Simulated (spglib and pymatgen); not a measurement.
This cell was written in a non-standard basis with a shifted origin.

```
Ag(Mo3Se4)2
1.0
   -4.90201    -2.83018    -3.79347
    4.90201    -8.49054     0.00000
    0.00000    -5.66036     3.79347
Ag Mo Se
1 6 8
Cartesian
 -2.85248  -4.37925  -2.80834
  1.38090 -11.44610   1.72345
  3.61680 -13.00258   1.72345
  1.15089  -8.50033  -2.07002
  2.94817  -5.91853   0.24680
  2.71816  -8.63312   0.24680
  0.48226  -7.07664   0.24680
 -1.60237  -7.10539   1.92022
  0.79942  -4.48329   0.05004
  0.13348 -15.98041   0.05004
 -0.93643  -6.92899  -1.87325
  2.04953  -7.20943   2.25021
  3.78538 -10.42409   1.92022
  2.04953 -12.86979  -0.27996
  0.31368  -9.65513   0.05004
```

Problem. Determine the space group and list the independent atoms.

Solution. Trigonal, point group -3, Pearson symbol hR15; the primitive cell holds 15 atoms. Sites, in one of the equivalent choices of origin:

Space group R-3, hexagonal axes (No. 148); a = b = 9.804 Å, c = 11.380 Å, α = β = 90.00°, γ = 120.00°

```tsv
atom	site	symmetry	x	y	z
Ag	3a	-3.	0.0000	0.0000	0.0000
Mo	18f	1	0.0156	0.1677	0.3982
Se	6c	3.	0.0000	0.0000	0.2222
Se	18f	1	0.0123	0.3786	0.2512
```

Coordinates from mp-1103642 of the Materials Project (computed, not measured). By spglib and pymatgen, symprec 0.01 Å.
